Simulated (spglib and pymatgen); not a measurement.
Space group P2₁/c (No. 14); a = 7.1449 Å, b = 7.1565 Å, c = 7.1808 Å, α = 90.00°, β = 102.46°, γ = 90.00°

```tsv
atom	site	symmetry	x	y	z
Gd	4e	1	0.2407	0.6846	0.2555
Gd	4e	1	0.2329	0.1915	0.1290
B	4e	1	0.6847	0.4984	0.0384
B	4e	1	0.9233	0.4925	0.0718
B	4e	1	0.4971	0.1730	0.4605
B	4e	1	0.5012	0.4096	0.4099
B	4e	1	0.5032	0.4614	0.1734
```

Q: Which lines does a powder of this crystal give with Co Kα radiation (λ = 1.79026 Å)?

A: Simulated powder pattern, Co Kα, λ = 1.79026 Å (kinematic, ideal powder, no thermal factors, no anomalous dispersion; the 30 strongest lines at most, above 1 %, up to 2θ = 90°):

| 2θ (°) | d (Å) | I/Imax (%) | hkl |
|---|---|---|---|
| 28.97 | 3.578 | 52 | (020) |
| 29.59 | 3.506 | 26 | (002) |
| 29.74 | 3.488 | 100 | (200) |
| 30.12 | 3.445 | 18 | (-1 0 2) |
| 32.62 | 3.187 | 68 | (021) |
| 33.04 | 3.148 | 44 | (012) |
| 33.52 | 3.104 | 24 | (-1 1 2) |
| 36.06 | 2.892 | 18 | (102) |
| 37.33 | 2.797 | 11 | (121) |
| 37.40 | 2.792 | 27 | (-2 0 2) |
| 39.00 | 2.682 | 31 | (112) |
| 40.25 | 2.601 | 35 | (-2 1 2) |
| 41.89 | 2.504 | 14 | (022) |
| 42.00 | 2.498 | 52 | (220) |
| 42.37 | 2.477 | 44 | (-2 2 1) |
| 46.90 | 2.249 | 13 | (122) |
| 46.98 | 2.246 | 24 | (221)+(-3 1 1) |
| 47.99 | 2.201 | 15 | (-2 2 2) |
| 49.45 | 2.140 | 13 | (212) |
| 61.76 | 1.744 | 17 | (400) |
| 61.91 | 1.740 | 29 | (-1 1 4) |
| 62.17 | 1.734 | 26 | (041) |
| 64.25 | 1.683 | 16 | (-1 3 3) |
| 68.16 | 1.597 | 11 | (-4 2 1) |
| 68.69 | 1.587 | 22 | (-2 4 1)+(322) |
| 69.04 | 1.580 | 19 | (114) |
| 69.53 | 1.570 | 13 | (133) |
| 71.31 | 1.536 | 15 | (-3 1 4) |
| 72.13 | 1.520 | 12 | (241) |
| 89.91 | 1.267 | 11 | (333)+(-1 4 4) |

Structure: Materials Project mp-28366, relaxed with DFT. Analysis: spglib and pymatgen, 0.01 Å.
